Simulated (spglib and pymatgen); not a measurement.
Space group Ccce, origin choice 1 (No. 68); a = 8.313 Å, b = 27.990 Å, c = 8.284 Å, α = β = γ = 90.00°

| atom | site | symmetry | x | y | z |
|---|---|---|---|---|---|
| K | 8f | .2. | 0.0000 | 0.1047 | 0.0000 |
| K | 8f | .2. | 0.0000 | 0.2330 | 0.0000 |
| Sn | 8f | .2. | 0.0000 | 0.3736 | 0.0000 |
| Sn | 4b | 222 | 0.5000 | 0.5000 | 0.5000 |
| Se | 16i | 1 | 0.1620 | 0.5608 | 0.1620 |
| Se | 16i | 1 | 0.3193 | 0.1731 | 0.1804 |

Q: How many optical modes are there at Γ, of which symmetry, and which show in IR and Raman spectra?

A: Point group mmm, 30 atoms in the primitive cell, 90 modes. Γ = 9Ag + 13B1g + 10B2g + 13B3g + 9Au + 13B1u + 10B2u + 13B3u. Acoustic: B1u + B2u + B3u. IR active: 12B1u + 9B2u + 12B3u. Raman active: 9Ag + 13B1g + 10B2g + 13B3g. Silent: 9Au. (Labels as in phonopy's character tables, standard setting.)

Structure: Materials Project mp-4971, relaxed with DFT. Worked out with spglib and pymatgen to 0.01 Å.
